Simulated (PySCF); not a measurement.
H4Si2, charge +1, multiplicity 2. Atoms are numbered in the order given.

```xyz
6

Si     0.0000     0.0000    -1.1197
Si     0.0000     0.0000     1.1197
H      0.0000    -1.2711    -1.8570
H      0.0000     1.2711    -1.8570
H      0.0000     1.2711     1.8570
H      0.0000    -1.2711     1.8570
```
Charge +1, spin multiplicity 2.

The structure is a stationary point at TPSSh-D3(BJ)/def2-TZVP. The multiplicity is an assumed one; other spin states were not compared.

All values below come from PBE/def2-TZVPD in PySCF.

Mulliken values depend strongly on the basis, most of all with diffuse functions as here. ESP charges are fitted to the potential on shells at 1.4 to 2.0 van der Waals radii. Atomic charges (e):

```json
[
 {"atom": "Si1", "meta-Löwdin": "0.45", "ESP fit": "0.36", "Mulliken spin": "0.51"},
 {"atom": "Si2", "meta-Löwdin": "0.45", "ESP fit": "0.36", "Mulliken spin": "0.51"},
 {"atom": "H3", "meta-Löwdin": "0.03", "ESP fit": "0.07", "Mulliken spin": "-0.01"},
 {"atom": "H4", "meta-Löwdin": "0.03", "ESP fit": "0.07", "Mulliken spin": "-0.01"},
 {"atom": "H5", "meta-Löwdin": "0.03", "ESP fit": "0.07", "Mulliken spin": "-0.01"},
 {"atom": "H6", "meta-Löwdin": "0.03", "ESP fit": "0.07", "Mulliken spin": "-0.01"}
]
```
